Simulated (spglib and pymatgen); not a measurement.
Here is the system:

```yaml
crystal:
  lattice:
    - [-4.06562, 4.07852, 5.76670]
    - [4.06562, -4.07852, 5.76670]
    - [4.06562, 4.07852, -5.76670]
  atoms:
    - { symbol: Ta, position: [0.56850, 0.56850, 0.00000] }
    - { symbol: Ta, position: [0.18340, 0.18340, 0.00000] }
    - { symbol: Ta, position: [0.56580, 0.18180, 0.99900] }
    - { symbol: Ta, position: [0.18280, 0.56680, 0.00100] }
    - { symbol: Ta, position: [0.56580, 0.56680, 0.38400] }
    - { symbol: Ta, position: [0.18280, 0.18180, 0.61600] }
    - { symbol: Ta, position: [0.93370, 0.43370, 0.50000] }
    - { symbol: Ta, position: [0.31760, 0.81760, 0.50000] }
    - { symbol: Ta, position: [0.93370, 0.81540, 0.49850] }
    - { symbol: Ta, position: [0.31690, 0.43520, 0.50150] }
    - { symbol: Ta, position: [0.93370, 0.43520, 0.11830] }
    - { symbol: Ta, position: [0.31690, 0.81540, 0.88170] }
    - { symbol: V, position: [0.25490, 0.00430, 0.25060] }
    - { symbol: V, position: [0.75370, 0.00430, 0.74940] }
    - { symbol: V, position: [0.74790, 0.48980, 0.74190] }
    - { symbol: V, position: [0.74790, 0.00600, 0.25810] }
    - { symbol: V, position: [0.63470, 0.79560, 0.83910] }
    - { symbol: V, position: [0.95650, 0.79560, 0.16090] }
    - { symbol: Co, position: [0.95570, 0.11460, 0.15890] }
    - { symbol: Co, position: [0.95570, 0.79680, 0.84110] }
    - { symbol: Co, position: [0.85880, 0.20220, 0.65660] }
    - { symbol: Co, position: [0.54560, 0.20220, 0.34340] }
    - { symbol: Co, position: [0.54500, 0.88710, 0.34210] }
    - { symbol: Co, position: [0.54500, 0.20290, 0.65790] }
    - { symbol: C, position: [0.75150, 0.49950, 0.25200] }
    - { symbol: C, position: [0.24750, 0.49950, 0.74800] }
    - { symbol: C, position: [0.24890, 0.99960, 0.75070] }
    - { symbol: C, position: [0.24890, 0.49820, 0.24930] }
```

### Question
Determine the space group and list the independent atoms.

### Answer
Orthorhombic, point group mm2, Pearson symbol oI56; the primitive cell holds 28 atoms. Sites, in one of the equivalent choices of origin:

Space group Imm2 (No. 44); a = 8.1312 Å, b = 8.1570 Å, c = 11.5334 Å, α = β = γ = 90.00°

```
atom  site  symmetry       x       y       z
----  ----  --------  ------  ------  ------
Ta      2a       mm2  0.0000  0.0000  0.5685
Ta      2a       mm2  0.0000  0.0000  0.1834
Ta      8e         1  0.1925  0.1915  0.3743
Ta      2b       mm2  0.0000  0.5000  0.4337
Ta      2b       mm2  0.5000  0.0000  0.3176
Ta      8e         1  0.3099  0.1916  0.1253
V       4d       m..  0.0000  0.2506  0.0043
V       4c       .m.  0.2419  0.5000  0.2479
V       4d       m..  0.0000  0.1609  0.7956
Co      4c       .m.  0.1589  0.0000  0.9557
Co      4d       m..  0.0000  0.3434  0.2022
Co      4c       .m.  0.1579  0.5000  0.0450
C       4d       m..  0.0000  0.2520  0.4995
C       4c       .m.  0.2493  0.0000  0.2489
```

The structure is the DFT-relaxed one (GGA, GGA+U or r2SCAN) of Materials Project entry mp-1218094. Worked out with spglib and pymatgen to 0.01 Å.
